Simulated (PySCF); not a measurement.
Gas-phase reaction: 6 GaH(CH₃)₂ = 3 Ga₂H₆ + 4 C₃H₆ (propylene)

Computed with PySCF and rigid-rotor harmonic-oscillator thermochemistry at 1 bar. † marks an energy on the PBE0/def2-TZVP geometry and frequencies; other levels use their own. MP2 and CCSD(T) freeze the core. 6-31G* has spherical d functions here. All species are closed-shell singlets. B3LYP is the form with VWN-RPA correlation. Ga: all electrons, no relativistic terms. Methyl groups turn as free rotors in GaH(CH₃)₂. GaH(CH₃)₂, Ga₂H₆: computed as isolated molecules; such fragments, hydroxides, amides, oligomers or adducts are transient or little studied in the gas. MP2 isn't extrapolated to the basis-set limit; its ΔH°(298 K) is 388.4 kJ in def2-SVP and 456.7 kJ in def2-TZVPP. CCSD(T) isn't extrapolated to the basis-set limit; its ΔH°(298 K) is 300.9 kJ in def2-SVP and 382.3 kJ in def2-TZVPP. The harmonic model lacks anharmonicity and excited electronic states, which grow with temperature; levels with a mode under 35 cm⁻¹ are left out. Internal rotation in C₃H₆ (propylene) is treated as a harmonic vibration of one conformer, which makes the entropy rough.

ΔH° and ΔS° at 298 K: B3LYP/6-31G* 386 kJ, 36 J/K; BLYP/def2-TZVP† 343 kJ, 30 J/K; CCSD(T)/def2-SVP† 301 kJ, 30 J/K; CCSD(T)/def2-TZVPP† 382 kJ, 30 J/K; HF/def2-TZVP† 338 kJ, 30 J/K; MP2/def2-TZVPP† 457 kJ, 30 J/K.

Question: With the heat capacities included, give log10 K (1 bar) at 500, 1000, 1200, 1600, 1800 K from B3LYP/6-31G*, BLYP/def2-TZVP†, CCSD(T)/def2-SVP†, CCSD(T)/def2-TZVPP†, HF/def2-TZVP†, MP2/def2-TZVPP†.

Answer: 
```tsv
T (K)	B3LYP/6-31G*	BLYP/def2-TZVP†	CCSD(T)/def2-SVP†	CCSD(T)/def2-TZVPP†	HF/def2-TZVP†	MP2/def2-TZVPP†
500	-38.4	-34.3	-29.9	-38.4	-33.7	-46.2
1000	-17.8	-16.1	-13.9	-18.1	-15.8	-22.0
1200	-14.1	-12.9	-11.0	-14.6	-12.6	-17.8
1600	-9.4	-8.7	-7.3	-10.0	-8.5	-12.4
1800	-7.8	-7.2	-6.0	-8.4	-7.1	-10.5
```
